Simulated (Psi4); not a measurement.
Psi4 input (wB97X-D/6-31G*):

```
memory 1500 MB

molecule {
0 2
Si   -0.00000000   -0.00000000   -0.63346213
F     0.00000000    0.00000000    0.98538554
symmetry c1
no_reorient
no_com
}

set {
  basis 6-31G*
  reference uks
  scf_type pk
  dft_radial_points 99
  dft_spherical_points 590
  e_convergence 1e-8
  d_convergence 1e-7
  maxiter 150
}

e = energy('wb97x-d')
print_out(f'\nFINAL {e:.10f} DIPOLE {variable("CURRENT DIPOLE")[0]:.6f} {variable("CURRENT DIPOLE")[1]:.6f} {variable("CURRENT DIPOLE")[2]:.6f}\n')
```

Output:

```
   => Loading Basis Set <=

    Name: 6-31G*
    Role: ORBITAL
    Keyword: BASIS
    atoms 1 entry SI         line   268 file 6-31gs.gbs
    atoms 2 entry F          line   162 file 6-31gs.gbs

   => WB97X-D: Empirical Dispersion <=

    Chai and Head-Gordon Dispersion Correction
    Chai, J.-D.; Head-Gordon, M. (2010), J. Chem. Phys., 132: 6615-6620

        s6 =       1.000000

         ---------------------------------------------------------
                                   SCF
               by Justin Turney, Rob Parrish, Andy Simmonett
                          and Daniel G. A. Smith
                              UKS Reference
         ---------------------------------------------------------

  ==> Geometry <==

    Molecular point group: c1
    Full point group: C_inf_v

    Geometry (in Angstrom), charge = 0, multiplicity = 2:

       Center              X                  Y                   Z               Mass
    ------------   -----------------  -----------------  -----------------  -----------------
         SI           0.000000000000     0.000000000000    -0.633462130000    27.976926534650
         F            0.000000000000     0.000000000000     0.985385540000    18.998403162730

  Running in c1 symmetry.

  Rotational constants: A = ************  B =      0.56810  C =      0.56810 [cm^-1]
  Rotational constants: A = ************  B =  17031.27928  C =  17031.27928 [MHz]
  Nuclear repulsion =   41.187524793126457

  Charge       = 0
  Multiplicity = 2
  Electrons    = 23
  Nalpha       = 12
  Nbeta        = 11

  ==> Algorithm <==

  SCF Algorithm Type is PK.
  DIIS enabled.
  MOM disabled.
  Fractional occupation disabled.
  Guess Type is SAD.
  Energy threshold   = 1.00e-08
  Density threshold  = 1.00e-07
  Integral threshold = 1.00e-12

  ==> Primary Basis <==

  Basis Set: 6-31G*
    Blend: 6-31G*
    Number of shells: 14
    Number of basis functions: 34
    Number of Cartesian functions: 34
    Spherical Harmonics?: false
    Max angular momentum: 2

  ==> DFT Potential <==

   => LibXC <=

    Version 7.1.2
    S. Lehtola, C. Steigemann, M. J. T. Oliveira, and M. A. L. Marques,  SoftwareX 7, 1–5 (2018) (10.1016/j.softx.2017.11.002)

   => Composite Functional: WB97X-D <=

    wB97X-D Hyb-GGA Exchange-Correlation Functional

    J.-D. Chai and M. Head-Gordon,  Phys. Chem. Chem. Phys. 10, 6615–6620 (2008) (10.1039/B810189B)

    Deriv               =              1
    GGA                 =           TRUE
    Meta                =          FALSE

    Exchange Hybrid     =           TRUE
    MP2 Hybrid          =          FALSE

   => Exchange-Correlation Functionals <=

    1.0000   wB97X-D range-separated functional

   => Exact (HF) Exchange <=

    0.7780            HF,LR [omega = 0.2000]
    0.2220               HF

   => LibXC Density Thresholds  <==

    XC_HYB_GGA_XC_WB97X_D:  1.00E-14

   => Molecular Quadrature <=

    Radial Scheme          =       TREUTLER
    Pruning Scheme         =           NONE
    Nuclear Scheme         =       TREUTLER

    Blocking Scheme        =         OCTREE
    BS radius alpha        =              1
    Pruning alpha          =              1
    Radial Points          =             99
    Spherical Points       =            590
    Total Points           =         111364
    Total Blocks           =            904
    Max Points             =            256
    Max Functions          =             34
    Weights Tolerance      =       1.00E-15

  ==> Integral Setup <==

  Using in-core PK algorithm.
   Calculation information:
      Number of atoms:                   2
      Number of AO shells:              14
      Number of primitives:             42
      Number of atomic orbitals:        34
      Number of basis functions:        34

      Integral cutoff                 1.00e-12
      Number of threads:                 1

  Performing in-core PK
  Using 531930 doubles for integral storage.
  We computed 5460 shell quartets total.
  Whereas there are 5565 unique shell quartets.

  Computing range-separated integrals for PK
  We computed 5460 wK shell quartets total.
  Whereas there are 5565 wK unique shell quartets.

  ==> DiskJK: Disk-Based J/K Matrices <==

    J tasked:                  Yes
    K tasked:                  Yes
    wK tasked:                 Yes
    Omega:               2.000E-01
    Schwarz Cutoff:          1E-12


  Cached 100.0% of DFT collocation blocks in 0.099 [GiB].

  Minimum eigenvalue in the overlap matrix is 8.3291131636E-03.
  Reciprocal condition number of the overlap matrix is 1.8289999430E-03.
    Using symmetric orthogonalization.

  ==> Pre-Iterations <==

  SCF Guess: Superposition of Atomic Densities via on-the-fly atomic UHF (no occupation information).

   -------------------------
    Irrep   Nso     Nmo
   -------------------------
     A         34      34
   -------------------------
    Total      34      34
   -------------------------

  ==> Iterations <==

                        Total Energy        Delta E     RMS |[F,P]|

   @UKS iter SAD:  -388.62036071315180   -3.88620e+02   0.00000e+00
   @UKS iter   1:  -389.20838364888601   -5.88023e-01   1.00993e-02 DIIS/ADIIS
   @UKS iter   2:  -389.18676897149288    2.16147e-02   1.31119e-02 DIIS/ADIIS
   @UKS iter   3:  -389.24735370681555   -6.05847e-02   3.52510e-04 DIIS/ADIIS
   @UKS iter   4:  -389.24746935693514   -1.15650e-04   1.03555e-04 DIIS/ADIIS
   @UKS iter   5:  -389.24748531990514   -1.59630e-05   2.56955e-05 DIIS
   @UKS iter   6:  -389.24748716607792   -1.84617e-06   8.37522e-06 DIIS
   @UKS iter   7:  -389.24748739683508   -2.30757e-07   2.56921e-06 DIIS
   @UKS iter   8:  -389.24748741573939   -1.89043e-08   5.96038e-07 DIIS
   @UKS iter   9:  -389.24748741666860   -9.29219e-10   1.37505e-07 DIIS
   @UKS iter  10:  -389.24748741671584   -4.72369e-11   2.81289e-08 DIIS
  Energy and wave function converged.

  ==> Post-Iterations <==

   Electrons on quadrature grid:
      Nalpha   =   11.9999999657 ; deviation = -3.429e-08
      Nbeta    =   10.9999999708 ; deviation = -2.921e-08
      Ntotal   =   22.9999999365 ; deviation = -6.349e-08

   @Spin Contamination Metric:   3.332385538E-03
   @S^2 Expected:                7.500000000E-01
   @S^2 Observed:                7.533323855E-01
   @S   Expected:                5.000000000E-01
   @S   Observed:                5.000000000E-01

    Orbital Energies [Eh]
    ---------------------

    Alpha Occupied:

       1A    -66.333542     2A    -24.824273     3A     -5.442843
       4A     -3.790278     5A     -3.785965     6A     -3.785330
       7A     -1.285828     8A     -0.622239     9A     -0.529721
      10A     -0.523389    11A     -0.441746    12A     -0.239745

    Alpha Virtual:

      13A     -0.027545    14A      0.084415    15A      0.257139
      16A      0.312504    17A      0.318036    18A      0.406439
      19A      0.636098    20A      0.644320    21A      0.668597
      22A      0.675415    23A      0.907165    24A      1.306300
      25A      1.351349    26A      1.353238    27A      1.632435
      28A      1.920783    29A      1.920903    30A      2.076280
      31A      2.080185    32A      2.839190    33A      2.992724
      34A      4.021680

    Beta Occupied:

       1A    -66.330688     2A    -24.821818     3A     -5.440075
       4A     -3.788726     5A     -3.783851     6A     -3.775905
       7A     -1.280185     8A     -0.609656     9A     -0.521193
      10A     -0.510724    11A     -0.410907

    Beta Virtual:

      12A     -0.018428    13A      0.005374    14A      0.092981
      15A      0.258965    16A      0.320852    17A      0.336747
      18A      0.414217    19A      0.684371    20A      0.687996
      21A      0.688564    22A      0.712264    23A      0.923018
      24A      1.308557    25A      1.352389    26A      1.361251
      27A      1.632358    28A      1.923493    29A      1.923564
      30A      2.077661    31A      2.088093    32A      2.844315
      33A      3.008889    34A      4.023390

    Final Occupation by Irrep:
              A
    DOCC [    11 ]
    SOCC [     1 ]
    NA   [    12 ]
    NB   [    11 ]

  @UKS Final Energy:  -389.24748741671584

   => Energetics <=

    Nuclear Repulsion Energy =             41.1875247931264568
    One-Electron Energy =                -622.4624560814224878
    Two-Electron Energy =                 214.6288892271284681
    DFT Exchange-Correlation Energy =     -22.6014397670340124
    Empirical Dispersion Energy =          -0.0000055885142620
    VV10 Nonlocal Energy =                  0.0000000000000000
    Total Energy =                       -389.2474874167158418

  UHF NO Occupations:
  HONO-2 :   10  A 1.9998994
  HONO-1 :   11  A 1.9984757
  HONO-0 :   12  A 1.0000000
  LUNO+0 :   13  A 0.0015243
  LUNO+1 :   14  A 0.0001006
  LUNO+2 :   15  A 0.0000311
  LUNO+3 :   16  A 0.0000088

Computation Completed

Properties will be evaluated at   0.000000,   0.000000,   0.000000 [a0]

Properties computed using the SCF density matrix

 Multipole Moments:

 ------------------------------------------------------------------------------------
     Multipole            Electronic (a.u.)      Nuclear  (a.u.)        Total (a.u.)
 ------------------------------------------------------------------------------------

 L = 1.  Multiply by 2.5417464519 to convert [e a0] to [Debye]
 Dipole X            :         -0.0000000            0.0000000           -0.0000000
 Dipole Y            :         -0.0000000            0.0000000           -0.0000000
 Dipole Z            :         -0.3591076            0.0000001           -0.3591075
 Magnitude           :                                                    0.3591075

 ------------------------------------------------------------------------------------

FINAL -389.2474874167 DIPOLE -0.000000 -0.000000 -0.359107

*** Psi4 exiting successfully. Buy a developer a beer!
```
